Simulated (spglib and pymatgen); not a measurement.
Space group P-31c (No. 163); a = b = 5.2122 Å, c = 9.7106 Å, α = β = 90.00°, γ = 120.00°

```
atom  site  symmetry       x       y       z
----  ----  --------  ------  ------  ------
Li      2d       3.2  0.6667  0.3333  0.2500
Cr      2c       3.2  0.3333  0.6667  0.2500
Cd      2b      -3..  0.0000  0.0000  0.0000
F      12i         1  0.0158  0.3620  0.3615
```

Problem. With the formal charges Li +1, Cr +3, Cd +2, F -1, give the electrostatic site potentials and the Ewald energy per formula unit.

Solution. Ewald energy -108.08 eV per LiCrCdF6 (-10428 kJ/mol). Potentials: Li (2d) -13.34 V, Cr (2c) -29.78 V, Cd (2b) -19.52 V, F (12i) 12.40 V (zero of potential: the cell average). This is the point-charge term alone, without repulsion, polarisation or covalency.

Structure: Materials Project mp-1211098, relaxed with DFT. (spglib and pymatgen; tolerance 0.01 Å.)
